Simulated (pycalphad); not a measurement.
CALPHAD calculation (pycalphad, COST 507 light-alloy database (1999)), 1 atm. The data set is of 1999 and partly superseded. Amounts are mole fractions of atoms.

**Question.** Give the equilibrium state of Mg-40.3Zn (at.%) at 600 K.

**Answer.** MGZN, fraction 0.509, with 52.0 Zn at.%; MG7ZN3, fraction 0.491, with 28.2 Zn at.%.

**Question.** Give the equilibrium state of Mg-40.3Zn (at.%) at 575 K.

**Answer.** 
```
T = 575.00 K, P = 101325 Pa, N = 1 mol of atoms
G = -29797 J/mol, H = 96 J/mol, S = 51.99 J/(mol K)  (SER reference)
chemical potentials (J/mol): Mg -21510, Zn -42073
phase             fraction      x(Mg)      x(Zn)
MGZN                0.7642     0.4800     0.5200
HCP_A3              0.2358     0.9761     0.0239
```

Database names, with the compositions (at.%) that they take in these runs: MGZN: Zn 52 Mg 48; MG7ZN3: Mg 72 Zn 28. HCP_A3 is hcp.
